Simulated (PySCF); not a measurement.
Gas-phase reaction: CrO₂F₂ + 2 HOCl = CrO₂Cl₂ + 2 O + 2 HF

Energies from PySCF (xtb for GFN2), thermal terms from the rigid-rotor harmonic-oscillator model, ideal gas at 1 bar. † marks an energy on the PBE0/def2-TZVP geometry and frequencies; other levels use their own. CCSD(T) freezes the core. Open shells (unrestricted): O (multiplicity 3, electronic degeneracy 9); the rest are closed-shell singlets. GFN2 has no spin-polarisation term. Spin-orbit splitting is ignored; it lowers the true energy and changes the entropy of O. B3LYP is the form with VWN-RPA correlation. CCSD(T) isn't extrapolated to the basis-set limit; its ΔH°(298 K) is 332.9 kJ in def2-SVP and 393.4 kJ in def2-TZVPP. The harmonic model lacks anharmonicity and excited electronic states, which grow with temperature; levels with a mode under 35 cm⁻¹ are left out. Warning, large T1 diagnostic: CrO₂Cl₂, CrO₂F₂ (CCSD(T)/def2-TZVPP†).

ΔH° and ΔS° at 298 K: B3LYP/def2-TZVP† 453 kJ, 222 J/K; CCSD(T)/def2-TZVPP† 393 kJ, 222 J/K; GFN2-xTB 1314 kJ, 221 J/K.

### Question
With the heat capacities included, give log10 K (1 bar) at 600, 1200, 1400, 1600, 2500 K from B3LYP/def2-TZVP†, CCSD(T)/def2-TZVPP†, GFN2-xTB.

### Answer
```
T (K)  B3LYP/def2-TZVP†  CCSD(T)/def2-TZVPP†  GFN2-xTB
-----  ----------------  -------------------  --------
600               -27.5                -22.4    -102.6
1200               -7.4                 -4.8     -45.0
1400               -4.5                 -2.3     -36.8
1600               -2.3                 -0.4     -30.6
2500                3.2                  4.4     -15.1
```
